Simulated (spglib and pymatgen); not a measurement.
# Cs$_{2}$GeSe$_{3}$ in C2/m

Space group C2/m (No. 12); a = 14.4378 Å, b = 7.5057 Å, c = 10.4735 Å, α = γ = 90.00°, β = 124.59°

```tsv
atom	site	symmetry	x	y	z
Cs	4i	m	0.4166	0.0000	0.1376
Cs	4i	m	0.1963	0.0000	0.3198
Ge	4i	m	0.1160	0.0000	0.6811
Se	4i	m	0.3905	0.5000	0.1044
Se	4i	m	0.2083	0.5000	0.2747
Se	4h	2	0.5000	0.2618	0.5000
```

Problem. Decompose the zone-centre vibrations into irreducible representations and say which are IR or Raman active.

Solution. Point group 2/m, 12 atoms in the primitive cell, 36 modes. Γ = 11Ag + 7Bg + 6Au + 12Bu. Acoustic: Au + 2Bu. IR active: 5Au + 10Bu. Raman active: 11Ag + 7Bg. Silent: none. (Labels as in phonopy's character tables, standard setting.)

Coordinates from mp-1102254 of the Materials Project (computed, not measured). Worked out with spglib and pymatgen to 0.01 Å.
